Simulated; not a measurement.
# Functionals side by side, with their cost (level): Li5SbS4 (Immm, 10 atoms in the cell)

Cell: a = 7.9377 Å, b = 7.9377 Å, c = 7.9377 Å, α = 151.21°, β = 126.05°, γ = 62.30°.

Program: an electronic-structure code, default PAW files made with PBE; each row names its functional.

Base settings: basis.ecutwfc = 420 eV; kpoints.mp_grid.grid = 3 3 3; hamiltonian.xc = hse06; hamiltonian.pseudopotentials = {kind: paw} (the program's default PAW files); scf.occupations.method = fixed.

Differences are taken from HSE06, a reference of convenience: it is no measurement, and no ranking of the functionals follows.

Core times come from one kind of shared machine and are given to one figure; runs under 30 s give none.

The starting cell comes from a database of computed structures (which also holds hypothetical and non-ambient phases and stackings), without a prior relaxation at this level. Its lattice was rescaled by a random factor within 2.5 % of one. Spin-orbit coupling is off. The program's pressure includes its estimate of the finite-basis (Pulay) stress.

```
level   gap on the mesh less reference (eV)  pressure less reference (GPa)  largest difference in the force on any atom (eV/Å)  core time / reference (rough)
------  -----------------------------------  -----------------------------  --------------------------------------------------  -----------------------------
PBEsol                               -0.636                          -0.34                                               0.095                              –
PBE0                                  0.667                          -0.04                                               0.014                              1
HSE06                                 0.000                           0.00                                               0.000                              1
```

PBEsol ran in under 30 s, against roughly 100 s for HSE06.

Keys are those of the program.
